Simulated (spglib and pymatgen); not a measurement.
MnPS$_{3}$: monoclinic, a = 6.0762 Å, b = 10.5146 Å, c = 7.0529 Å, α = 90.00°, β = 106.48°, γ = 90.00°.

Problem. Compute d for (1 2 -1) and (312) and their interplanar angle.

Solution. d(1 2 -1) = 3.699 Å, d(312) = 1.494 Å, angle between normals 72.1°; both lie in the zone [1 -1 -1].

Problem. Compute d for (-2 3 3) and (2 -1 3) and their interplanar angle.

Solution. d(-2 3 3) = 1.797 Å, d(2 -1 3) = 1.562 Å, angle between normals 81.6°; both lie in the zone [3 3 -1].

Problem. Give the spacings of the planes (100) and (-1 -2 3) and the angle between them.

Solution. d(100) = 5.827 Å, d(-1 -2 3) = 2.136 Å, angle between normals 95.6°; both lie in the zone [0 -3 -2].

Structure: Materials Project mp-8613, relaxed with DFT. Analysis: spglib and pymatgen, 0.01 Å.
